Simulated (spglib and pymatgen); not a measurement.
Space group C2/m (No. 12); a = 8.5759 Å, b = 5.3259 Å, c = 8.5756 Å, α = γ = 90.00°, β = 103.22°

```
atom  site  symmetry       x       y       z
----  ----  --------  ------  ------  ------
Na      4i         m  0.3742  0.0000  0.1247
Na      4i         m  0.1242  0.0000  0.3747
H       8j         1  0.1098  0.2806  0.6096
H       8j         1  0.1100  0.2201  0.1101
Pd      2d       2/m  0.0000  0.5000  0.5000
Pt      2a       2/m  0.0000  0.0000  0.0000
```

Problem. List all atoms of the conventional cell.

Solution. 28 atoms, in fractional coordinates:

| atom | x | y | z |
|---|---|---|---|
| Na | 0.1258 | 0.5000 | 0.8753 |
| Na | 0.3742 | 0.0000 | 0.1247 |
| Na | 0.6258 | 0.0000 | 0.8753 |
| Na | 0.8742 | 0.5000 | 0.1247 |
| Na | 0.1242 | 0.0000 | 0.3747 |
| Na | 0.3758 | 0.5000 | 0.6253 |
| Na | 0.6242 | 0.5000 | 0.3747 |
| Na | 0.8758 | 0.0000 | 0.6253 |
| H | 0.1098 | 0.2806 | 0.6096 |
| H | 0.1098 | 0.7194 | 0.6096 |
| H | 0.3902 | 0.2194 | 0.3904 |
| H | 0.3902 | 0.7806 | 0.3904 |
| H | 0.6098 | 0.2194 | 0.6096 |
| H | 0.6098 | 0.7806 | 0.6096 |
| H | 0.8902 | 0.2806 | 0.3904 |
| H | 0.8902 | 0.7194 | 0.3904 |
| H | 0.1100 | 0.2201 | 0.1101 |
| H | 0.1100 | 0.7799 | 0.1101 |
| H | 0.3900 | 0.2799 | 0.8899 |
| H | 0.3900 | 0.7201 | 0.8899 |
| H | 0.6100 | 0.2799 | 0.1101 |
| H | 0.6100 | 0.7201 | 0.1101 |
| H | 0.8900 | 0.2201 | 0.8899 |
| H | 0.8900 | 0.7799 | 0.8899 |
| Pd | 0.0000 | 0.5000 | 0.5000 |
| Pd | 0.5000 | 0.0000 | 0.5000 |
| Pt | 0.0000 | 0.0000 | 0.0000 |
| Pt | 0.5000 | 0.5000 | 0.0000 |

Structure: Materials Project mp-1221166, relaxed with DFT. (spglib and pymatgen; tolerance 0.01 Å.)
